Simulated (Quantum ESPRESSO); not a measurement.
# Electric field gradients in KRb2GaF6 (changed cell)

```xyz
10
Lattice="0.0000 4.3348 4.4661 4.3348 0.0000 4.4661 4.3348 4.3348 0.0000" Properties=species:S:1:pos:R:3 pbc="T T T"
K      4.3348     4.3348     4.4661
Rb     6.5021     6.5021     6.6992
Rb     2.1674     2.1674     2.2331
Ga     0.0000     0.0000     0.0000
F      4.3348     6.7688     4.4661
F      4.3348     1.9008     4.4661
F      1.9008     4.3348     4.4661
F      6.7688     4.3348     4.4661
F      4.3348     4.3348     6.9968
F      4.3348     4.3348     1.9354
```
The cell was made here from a computed Materials Project entry: strained by +2 % along the cube axis and by -1 % across it, atoms relaxed (PBE without dispersion, pw.x of a modified build of Quantum ESPRESSO, symmetry kept). The parent is KRb2GaF6 in Fm-3m; whether this form has been observed was not checked. Stability against distortions was not tested.

Convention: |Vzz| is the largest principal value, η_Q = (Vxx − Vyy)/Vzz, |C_Q| = |eQVzz/h|. Cores are frozen. Against all-electron runs on small test molecules, this scheme's |Vzz| missed by +10 % on K, −8 % on Ga, −6 to +4 % (−29 % in KF) on F.

Quadrupole moments taken as inputs (sizes, barn, from the tables of PySCF and pymatgen): ³⁹K 0.0585, ⁸⁵Rb 0.276, ⁶⁹Ga 0.171.

### Question
What do the calculations give at each independent site (field gradients by a PBE PAW density (pw.x of Quantum ESPRESSO, JTH datasets) with the all-electron reconstruction of Petrilli and co-workers, 22.5 Ha, k-mesh 5×5×5 through Γ)?

### Answer
| site | site symmetry | Vzz (a.u.) | η_Q | ∣C_Q∣ (MHz) |
|---|---|---|---|---|
| K (atom 1) | 4/mmm | 0.134 | 0.00 | 1.84 (³⁹K) |
| Rb (atoms 2, 3) | -4m2 | under 0.02 | – | under 1.3 (⁸⁵Rb) |
| Ga (atom 4) | 4/mmm | 0.170 | 0.00 | 6.84 (⁶⁹Ga) |
| F1 (atoms 5, 6, 7, 8) | m2m | 0.830 | 0.03 | – |
| F2 (atoms 9, 10) | 4mm | 0.816 | 0.00 | – |
